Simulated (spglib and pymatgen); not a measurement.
**TiGeRh structure problem**

TiGeRh: orthorhombic, a = 7.1378 Å, b = 11.3767 Å, c = 6.6220 Å, α = 90.00°, β = 90.00°, γ = 90.00°.

Question: Compute d for (-2 -1 3) and (0 2 -1) and their interplanar angle.

Answer: d(-2 -1 3) = 1.852 Å, d(0 2 -1) = 4.315 Å, angle between normals 132.1°; both lie in the zone [-5 -2 -4].

Question: Compute d for (2 -2 3) and (3 -1 0) and their interplanar angle.

Answer: d(2 -2 3) = 1.783 Å, d(3 -1 0) = 2.329 Å, angle between normals 56.4°; both lie in the zone [394].

Question: Give the spacings of the planes (113) and (-2 3 0) and the angle between them.

Answer: d(113) = 2.073 Å, d(-2 3 0) = 2.599 Å, angle between normals 95.0°; both lie in the zone [-9 -6 5].

Coordinates from mp-1208205 of the Materials Project (computed, not measured). Worked out with spglib and pymatgen to 0.01 Å.
